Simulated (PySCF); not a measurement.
Gas-phase reaction: Al(OH)3 + Al2O = 3 AlOH + O

Energies from PySCF (xtb for GFN2), thermal terms from the rigid-rotor harmonic-oscillator model, ideal gas at 1 bar. S°(298 K) at PBE0/def2-TZVP differs from the NASA 1993 table for Al2O (+6 J/mol/K), AlOH (+24 J/mol/K); whether the harmonic model or the table's entry is off was not settled. † marks an energy on the PBE0/def2-TZVP geometry and frequencies; other levels use their own. MP2 freezes the core. Open shells (unrestricted): O (multiplicity 3, electronic degeneracy 9); the rest are closed-shell singlets. GFN2 has no spin-polarisation term. Spin-orbit splitting is ignored; it lowers the true energy and changes the entropy of O. B3LYP is the form with VWN-RPA correlation. Al(OH)3: computed as isolated molecules; such fragments, hydroxides, amides, oligomers or adducts are transient or little studied in the gas. MP2 isn't extrapolated to the basis-set limit; its ΔH°(298 K) is 828.2 kJ in def2-SVP and 880.4 kJ in def2-TZVPP. The harmonic model lacks anharmonicity and excited electronic states, which grow with temperature; levels with a mode under 35 cm⁻¹ are left out. Soft modes under 120 cm⁻¹ make the harmonic entropy rough for Al2O, AlOH.

```tsv
level	ΔE electronic, kJ	ΔH°(298 K), kJ	ΔS°(298 K), J/K	ΔG°(1800 K), kJ
B3LYP/def2-TZVP†	822	807	322	225
BLYP/def2-TZVP†	819	804	322	223
GFN2-xTB	1178	1171	258	726
MP2/def2-SVP†	843	828	322	247
MP2/def2-TZVPP†	896	880	322	299
PBE/def2-SVP	833	821	277	328
PBE/def2-TZVP†	847	832	322	251
ωB97M-V/def2-TZVP†	840	825	322	244
ωB97X-V/def2-TZVP†	852	837	322	256
```
ΔH° is lowest at BLYP/def2-TZVP† and highest at GFN2-xTB. No reference value is set beside these.
